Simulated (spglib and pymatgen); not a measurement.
Here is the system:

```
YSb(PbO3)2
1.0
    5.08880    -2.95586     0.00000
    5.08880     2.95586     0.00000
   -3.45575     0.00000     4.91258
Y Sb Pb O
1 1 2 6
Direct
  0.00000   0.00000   0.00000
  0.50000   0.50000   0.50000
  0.24598   0.24598   0.72718
  0.75402   0.75402   0.27282
  0.69398   0.21336   0.68506
  0.30602   0.78664   0.31494
  0.78664   0.30602   0.31494
  0.21336   0.69398   0.68506
  0.73393   0.73393   0.80894
  0.26607   0.26607   0.19106
```

Find the space group, the conventional cell and the occupied Wyckoff positions.

Monoclinic, point group 2/m, Pearson symbol mS20; the primitive cell holds 10 atoms. Sites, in one of the equivalent choices of origin:

Space group C2/m (No. 12); a = 10.1776 Å, b = 5.9117 Å, c = 6.0063 Å, α = γ = 90.00°, β = 125.12°

```json
[
 {"atom": "Y", "site": "2a", "symmetry": "2/m", "x": "0.0000", "y": "0.0000", "z": "0.0000"},
 {"atom": "Sb", "site": "2d", "symmetry": "2/m", "x": "0.0000", "y": "0.5000", "z": "0.5000"},
 {"atom": "Pb", "site": "4i", "symmetry": "m", "x": "0.2460", "y": "0.0000", "z": "0.7272"},
 {"atom": "O", "site": "8j", "symmetry": "1", "x": "0.0463", "y": "0.2597", "z": "0.3149"},
 {"atom": "O", "site": "4i", "symmetry": "m", "x": "0.2661", "y": "0.0000", "z": "0.1911"}
]
```

Coordinates from mp-1078392 of the Materials Project (computed, not measured). (spglib and pymatgen; tolerance 0.01 Å.)
